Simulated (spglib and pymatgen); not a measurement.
A powder of CeMg5Ru2 is tetragonal.

Simulated powder pattern, Cu Kα1, λ = 1.54056 Å (kinematic, ideal powder, no thermal factors, no anomalous dispersion; the 18 strongest lines at most, above 1 %, up to 2θ = 90°):

| 2θ (°) | I/Imax (%) |
|---|---|
| 12.88 | 100 |
| 17.76 | 21 |
| 23.85 | 50 |
| 25.92 | 15 |
| 26.18 | 45 |
| 30.72 | 9.0 |
| 32.10 | 22 |
| 37.17 | 12 |
| 38.35 | 14 |
| 39.32 | 38 |
| 39.43 | 21 |
| 40.21 | 28 |
| 41.54 | 12 |
| 41.71 | 31 |
| 53.44 | 26 |
| 58.21 | 16 |
| 63.59 | 8.7 |
| 85.75 | 8.2 |

Task: Assign Miller indices and find the cell.

Result: Centring P, a = b = 9.714 Å, c = 7.263 Å, α = β = γ = 90.00°. Lines: 12.88° (110), 17.76° (111), 23.85° (211), 25.92° (220), 26.18° (102), 30.72° (202), 32.10° (212), 37.17° (302), 38.35° (312), 39.32° (330), 39.43° (113), 40.21° (411), 41.54° (420), 41.71° (322), 53.44° (432)+(502), 58.21° (304), 63.59° (612), 85.75° (634). The structure behind the pattern has space group P4₂/ncm, origin choice 1 (No. 138); the lines alone need not fix it.

Coordinates from mp-1199279 of the Materials Project (computed, not measured). (spglib and pymatgen; tolerance 0.01 Å.)
